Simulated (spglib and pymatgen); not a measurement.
Space group P6₃/mmc (No. 194); a = b = 4.824 Å, c = 10.547 Å, α = β = 90.00°, γ = 120.00°

```tsv
atom	site	symmetry	x	y	z
Mg	4f	3m.	0.3333	0.6667	0.0680
Mg	2b	-6m2	0.0000	0.0000	0.2500
Re	2a	-3m.	0.0000	0.0000	0.0000
H	12k	.m.	0.3376	0.1688	0.0978
H	2c	-6m2	0.3333	0.6667	0.2500
```

Task: Describe the stacking of atomic layers parallel to (100) and the surface mesh of an ideal cut.

Result: Surface mesh 4.824 Å × 10.547 Å, angle 90.0°, area 50.88 Å². The stacking repeats (up to a lateral shift) every 4.178 Å. Layers (atoms within 0.1 Å grouped), per mesh:

```csv
layer,height (Å),atoms,gap to next (Å)
1,0.01,H3 Mg2,0.69
2,0.71,H4,0.71
3,1.41,Mg2 Re2,0.71
4,2.12,H4,0.69
5,2.81,Mg2 H3,1.38
```

The structure is the DFT-relaxed one (GGA, GGA+U or r2SCAN) of Materials Project entry mp-643061. Worked out with spglib and pymatgen to 0.01 Å.
